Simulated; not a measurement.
Starting geometry of a relaxation: C4B2, start arrangement: ladder, atoms in the order B-C-C-C-B-C.

```xyz
6

B     -0.7853    -1.5707     0.0000
C      0.7853    -1.5707     0.0000
C      0.7853     0.0000     0.0000
C     -0.7853     0.0000     0.0000
B     -0.7853     1.5707     0.0000
C      0.7853     1.5707     0.0000
```
Charge 0, spin multiplicity 1.

The numbers are results of PBE0-D3(BJ)/def2-TZVP, restricted, not measurements.

After 9 energy evaluations the energy has fallen by 2.88 eV and the atoms rearrange to a network that is planar, 9 bonds (2 B with 3 neighbours, 2 C with 2 neighbours, 1 C with 3 neighbours, 1 C with 5 neighbours). Against the start: Newly counted as bonds: B1–C3 (2.22 → 1.61 Å), C3–B5 (2.22 → 1.61 Å). The end point (C2v): saddle of order 3, 349i, 296i, 156i cm⁻¹. The lowest imaginary mode moves mainly C3. The symmetry of the start probably held the run here.
Pushed off the saddle, the structure relaxes by a further 0.011 eV and now the bonds are those of the previous point: planar, 9 bonds (2 B with 3 neighbours, 2 C with 2 neighbours, 1 C with 3 neighbours, 1 C with 5 neighbours) (now against before: C–C 1.48/1.50/1.70 against 1.46/1.60 Å; B–C 1.43/1.45/1.48/1.56/1.68 against 1.45/1.46/1.61 Å). The end point (Cs): first-order saddle, 280i cm⁻¹. The lowest imaginary mode moves mainly B1, C2, B5, C6.
Followed downhill from there, the structure relaxes by a further 2.39 eV and now the atoms rearrange to a network that is three-dimensional, 7 bonds (1 B with 2 neighbours, 1 B with 3 neighbours, 3 C with 2 neighbours, 1 C with 3 neighbours). No longer counted as bonds: B1–C3 (1.68 → 2.23 Å), C3–C4 (1.48 → 2.58 Å). The end point (C1): minimum.

Final geometry:
Distances (Å): B1–C2 1.462, B1–C4 1.412, C2–C3 1.386, C3–B5 1.668, C3–C6 1.281, C4–B5 1.466, B5–C6 1.484; angles (°): C2–B1–C4 110.2, B1–C2–C3 102.9, C2–C3–B5 96.8, C2–C3–C6 154.8, B5–C3–C6 58.7, B1–C4–B5 91.9, C3–B5–C4 111.0, C3–B5–C6 47.5, C4–B5–C6 158.0, C3–C6–B5 73.8.

Another start of this set ends 1.40 eV lower at this level (planar, 9 bonds (1 B with 3 neighbours, 1 B with 5 neighbours, 2 C with 2 neighbours, 2 C with 3 neighbours); C2v). The multiplicity was held at 1; other spin states were not compared, and one may lie lower. Bonds are judged by distance (1.2 times the sum of covalent radii, 1.32 for bridging hydrogen, 1.5 where pieces are held stiffly; atoms across a flat four-ring of two O, N, S or halogen bridges, and doubly bridged s-block atoms, are not joined).
